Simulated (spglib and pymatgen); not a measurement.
Space group Pbcn (No. 60); a = 5.109 Å, b = 12.056 Å, c = 5.372 Å, α = 90.00°, β = 90.00°, γ = 90.00°

```json
[
 {"atom": "V", "site": "4c", "symmetry": ".2.", "x": "0.0000", "y": "0.3942", "z": "0.2500"},
 {"atom": "Bi", "site": "4c", "symmetry": ".2.", "x": "0.0000", "y": "0.1159", "z": "0.2500"},
 {"atom": "O", "site": "8d", "symmetry": "1", "x": "0.2559", "y": "0.4661", "z": "0.0811"},
 {"atom": "O", "site": "8d", "symmetry": "1", "x": "0.1494", "y": "0.3063", "z": "0.4561"}
]
```

Problem. How many optical modes are there at Γ, of which symmetry, and which show in IR and Raman spectra?

Solution. Point group mmm, 24 atoms in the primitive cell, 72 modes. Γ = 8Ag + 10B1g + 8B2g + 10B3g + 8Au + 10B1u + 8B2u + 10B3u. Acoustic: B1u + B2u + B3u. IR active: 9B1u + 7B2u + 9B3u. Raman active: 8Ag + 10B1g + 8B2g + 10B3g. Silent: 8Au. (Labels as in phonopy's character tables, standard setting.)

Problem. State what symmetry allows for the dielectric, piezoelectric and elastic tensors.

Solution. 
```
Property                                                                                Value
------------------------  -------------------------------------------------------------------
Point group                                                                               mmm
Centre of inversion                                                                       yes
Chiral (Sohncke) group                                                                     no
Spontaneous polarisation                                                            forbidden
Dielectric tensor                                       3 independent; non-zero ε11, ε22, ε33
Piezoelectric tensor                                                                 all zero
Elastic tensor            9 independent; non-zero C11, C12, C13, C22, C23, C33, C44, C55, C66
```

(Cartesian frame: a along x, b in the xy plane; Voigt indices.)

The structure is the DFT-relaxed one (GGA, GGA+U or r2SCAN) of Materials Project entry mp-540864. Analysis: spglib and pymatgen, 0.01 Å.
